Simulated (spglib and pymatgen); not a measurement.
Space group Pnma (No. 62); a = 11.5204 Å, b = 7.8122 Å, c = 7.2830 Å, α = 90.00°, β = 90.00°, γ = 90.00°

| atom | site | symmetry | x | y | z |
|---|---|---|---|---|---|
| Gd | 8d | 1 | 0.1775 | 0.0019 | 0.9718 |
| Hf | 4c | .m. | 0.0063 | 0.7500 | 0.4263 |
| S | 8d | 1 | 0.0896 | 0.0354 | 0.3370 |
| S | 4c | .m. | 0.3175 | 0.2500 | 0.1619 |
| S | 4c | .m. | 0.0041 | 0.7500 | 0.0549 |
| S | 4c | .m. | 0.2065 | 0.2500 | 0.6834 |

**Question.** Which reflections appear in the electron diffraction pattern down [211]?

**Answer.** one of each Friedel pair, out to 0.72 1/Å (kinematic intensities, thin crystal, no double diffraction; above 0.5 % of the strongest):

```
hkl      g (1/Å)  d (Å)  I (%)
-------  -------  -----  -----
0 1 -1     0.188  5.327    7.8
1 0 -2     0.288  3.472    4.1
0 2 -2     0.375  2.664     20
2 -2 -2    0.414  2.418    100
2 -3 -1    0.443  2.256    6.3
2 -1 -3    0.465  2.151     26
0 3 -3     0.563  1.776     12
2 0 -4     0.576  1.736     11
1 -4 2     0.587  1.702    0.7
3 -3 -3    0.620  1.612    2.5
3 -4 -2    0.637  1.571    2.9
3 -2 -4    0.660  1.516    2.0
2 1 -5     0.720  1.390    6.3
```

Structure: Materials Project mp-1195809, relaxed with DFT. By spglib and pymatgen, symprec 0.01 Å.
